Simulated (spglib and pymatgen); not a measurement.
## AgPbF6 in P-1

Space group P-1 (No. 2); a = 5.169 Å, b = 5.207 Å, c = 5.768 Å, α = 89.12°, β = 65.98°, γ = 61.46°

```json
[
 {"atom": "Ag", "site": "1a", "symmetry": "-1", "x": "0.0000", "y": "0.0000", "z": "0.0000"},
 {"atom": "Pb", "site": "1g", "symmetry": "-1", "x": "0.0000", "y": "0.5000", "z": "0.5000"},
 {"atom": "F", "site": "2i", "symmetry": "1", "x": "0.1425", "y": "0.1029", "z": "0.2613"},
 {"atom": "F", "site": "2i", "symmetry": "1", "x": "0.1715", "y": "0.2446", "z": "0.7510"},
 {"atom": "F", "site": "2i", "symmetry": "1", "x": "0.4571", "y": "0.4332", "z": "0.2713"}
]
```

### Question
List all atoms of the conventional cell.

### Answer
8 atoms, in fractional coordinates:

```json
[
 {"atom": "Ag", "x": "0.0000", "y": "0.0000", "z": "0.0000"},
 {"atom": "Pb", "x": "0.0000", "y": "0.5000", "z": "0.5000"},
 {"atom": "F", "x": "0.1425", "y": "0.1029", "z": "0.2613"},
 {"atom": "F", "x": "0.8575", "y": "0.8971", "z": "0.7387"},
 {"atom": "F", "x": "0.1715", "y": "0.2446", "z": "0.7510"},
 {"atom": "F", "x": "0.8285", "y": "0.7554", "z": "0.2490"},
 {"atom": "F", "x": "0.4571", "y": "0.4332", "z": "0.2713"},
 {"atom": "F", "x": "0.5429", "y": "0.5668", "z": "0.7287"}
]
```

Structure: Materials Project mp-1206101, relaxed with DFT. Worked out with spglib and pymatgen to 0.01 Å.
